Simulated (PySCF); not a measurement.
dichlorodifluoromethane (CCl₂F₂), SMILES FC(F)(Cl)Cl.

Geometry: PBE-D3(BJ)/def2-SVP.

The numbers are results of ωB97X/def2-TZVP (PySCF), not measurements.

Gas-phase values at a fixed geometry.

Computed frontier levels, gap, dipole moment and polarisability:
The highest occupied level is -11.93 eV and the lowest empty level is 1.37 eV. The orbital gap is 13.30 eV and the dipole moment is 0.40 D. The quadrupole, principal values (traceless, Buckingham form, about the centre of nuclear charge) is -1.72, -0.32, 2.04 D·Å, the mean static polarisability is 37.6 bohr³ (5.57 Å³) and the polarisability, principal values is 30.2, 35.5, 47.1 bohr³.
